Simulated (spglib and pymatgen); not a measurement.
# Eu(AlCl₄)₂ structure problem

```yaml
crystal:
  lattice:
    - [7.26332, 0.00000, 0.00000]
    - [0.00000, 7.00547, 0.00000]
    - [-1.01811, 0.00000, 12.57429]
  atoms:
    - { symbol: Eu, position: [0.50000, 0.84462, 0.25000] }
    - { symbol: Eu, position: [0.50000, 0.15538, 0.75000] }
    - { symbol: Al, position: [0.31915, 0.26246, 0.07778] }
    - { symbol: Al, position: [0.68085, 0.73754, 0.92222] }
    - { symbol: Al, position: [0.68085, 0.26246, 0.42222] }
    - { symbol: Al, position: [0.31915, 0.73754, 0.57778] }
    - { symbol: Cl, position: [0.60246, 0.81946, 0.61179] }
    - { symbol: Cl, position: [0.39754, 0.18054, 0.38821] }
    - { symbol: Cl, position: [0.39754, 0.81946, 0.88821] }
    - { symbol: Cl, position: [0.60246, 0.18054, 0.11179] }
    - { symbol: Cl, position: [0.25395, 0.30509, 0.91047] }
    - { symbol: Cl, position: [0.74605, 0.69491, 0.08953] }
    - { symbol: Cl, position: [0.74605, 0.30509, 0.58953] }
    - { symbol: Cl, position: [0.25395, 0.69491, 0.41047] }
    - { symbol: Cl, position: [0.16440, 0.02895, 0.13657] }
    - { symbol: Cl, position: [0.83560, 0.97105, 0.86343] }
    - { symbol: Cl, position: [0.83560, 0.02895, 0.36343] }
    - { symbol: Cl, position: [0.16440, 0.97105, 0.63657] }
    - { symbol: Cl, position: [0.25808, 0.52551, 0.15426] }
    - { symbol: Cl, position: [0.74192, 0.47449, 0.84574] }
    - { symbol: Cl, position: [0.74192, 0.52551, 0.34574] }
    - { symbol: Cl, position: [0.25808, 0.47449, 0.65426] }
```

Task: Compute the reciprocal basis b1, b2, b3 (a_i·b_j = 2π δ_ij).

Result: rows in 1/Å:
```
0.8651  0.0000  0.0700
0.0000  0.8969  0.0000
0.0000  0.0000  0.4997
```

Zone volume 0.3877 Å⁻³.

Task: How many irreducible k-points remain of a Γ-centred 5×5×3 mesh, with time reversal?

Result: 24 of 75.

The structure is the DFT-relaxed one (GGA, GGA+U or r2SCAN) of Materials Project entry mp-30022. (spglib and pymatgen; tolerance 0.01 Å.)
